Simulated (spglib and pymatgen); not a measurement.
Space group P4/nmm, origin choice 1 (No. 129); a = 4.0203 Å, b = 4.0203 Å, c = 5.9932 Å, α = 90.00°, β = 90.00°, γ = 90.00°

| atom | site | symmetry | x | y | z |
|---|---|---|---|---|---|
| Cu | 2a | -4m2 | 0.0000 | 0.0000 | 0.0000 |
| Cu | 2c | 4mm | 0.5000 | 0.0000 | 0.2621 |
| Sb | 2c | 4mm | 0.0000 | 0.5000 | 0.2981 |

Problem. List all atoms of the conventional cell.

Solution. 6 atoms, in fractional coordinates:

| atom | x | y | z |
|---|---|---|---|
| Cu | 0.0000 | 0.0000 | 0.0000 |
| Cu | 0.5000 | 0.5000 | 0.0000 |
| Cu | 0.0000 | 0.5000 | 0.7379 |
| Cu | 0.5000 | 0.0000 | 0.2621 |
| Sb | 0.0000 | 0.5000 | 0.2981 |
| Sb | 0.5000 | 0.0000 | 0.7019 |

The structure is the DFT-relaxed one (GGA, GGA+U or r2SCAN) of Materials Project entry mp-1825. (spglib and pymatgen; tolerance 0.01 Å.)
